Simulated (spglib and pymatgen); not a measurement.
Space group R-3m, hexagonal axes (No. 166); a = b = 3.9641 Å, c = 30.8849 Å, α = β = 90.00°, γ = 120.00°

| atom | site | symmetry | x | y | z |
|---|---|---|---|---|---|
| Sm | 6c | 3m | 0.0000 | 0.0000 | 0.3807 |
| Zn | 6c | 3m | 0.0000 | 0.0000 | 0.1963 |
| P | 6c | 3m | 0.0000 | 0.0000 | 0.1132 |
| O | 6c | 3m | 0.0000 | 0.0000 | 0.3052 |

### Question
Describe the stacking of atomic layers parallel to (012) and the surface mesh of an ideal cut.

### Answer
Surface mesh 3.964 Å × 10.546 Å, angle 90.0°, area 41.81 Å². The stacking repeats (up to a lateral shift) every 3.351 Å. Layers (atoms within 0.1 Å grouped), per mesh:

```json
[
 {"layer": "1", "height (Å)": "0.02", "atoms": "P Sm", "gap to next (Å)": "0.53"},
 {"layer": "2", "height (Å)": "0.55", "atoms": "O Zn", "gap to next (Å)": "0.73"},
 {"layer": "3", "height (Å)": "1.28", "atoms": "Zn O", "gap to next (Å)": "0.53"},
 {"layer": "4", "height (Å)": "1.81", "atoms": "Sm P", "gap to next (Å)": "1.56"}
]
```

The structure is the DFT-relaxed one (GGA, GGA+U or r2SCAN) of Materials Project entry mp-550820. (spglib and pymatgen; tolerance 0.01 Å.)
